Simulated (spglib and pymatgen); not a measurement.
Space group P4/mmm (No. 123); a = 3.954 Å, b = 3.954 Å, c = 7.913 Å, α = 90.00°, β = 90.00°, γ = 90.00°

```tsv
atom	site	symmetry	x	y	z
Ba	1b	4/mmm	0.0000	0.0000	0.5000
Pr	1a	4/mmm	0.0000	0.0000	0.0000
Mn	2h	4mm	0.5000	0.5000	0.2472
O	1c	4/mmm	0.5000	0.5000	0.0000
O	4i	2mm.	0.0000	0.5000	0.2265
O	1d	4/mmm	0.5000	0.5000	0.5000
```

Q: Expand the sites to the full conventional cell.

A: 10 atoms, in fractional coordinates:

```
atom       x       y       z
----  ------  ------  ------
Ba    0.0000  0.0000  0.5000
Pr    0.0000  0.0000  0.0000
Mn    0.5000  0.5000  0.2472
Mn    0.5000  0.5000  0.7528
O     0.5000  0.5000  0.0000
O     0.0000  0.5000  0.2265
O     0.0000  0.5000  0.7735
O     0.5000  0.0000  0.2265
O     0.5000  0.0000  0.7735
O     0.5000  0.5000  0.5000
```

The structure is the DFT-relaxed one (GGA, GGA+U or r2SCAN) of Materials Project entry mp-19274. Worked out with spglib and pymatgen to 0.01 Å.
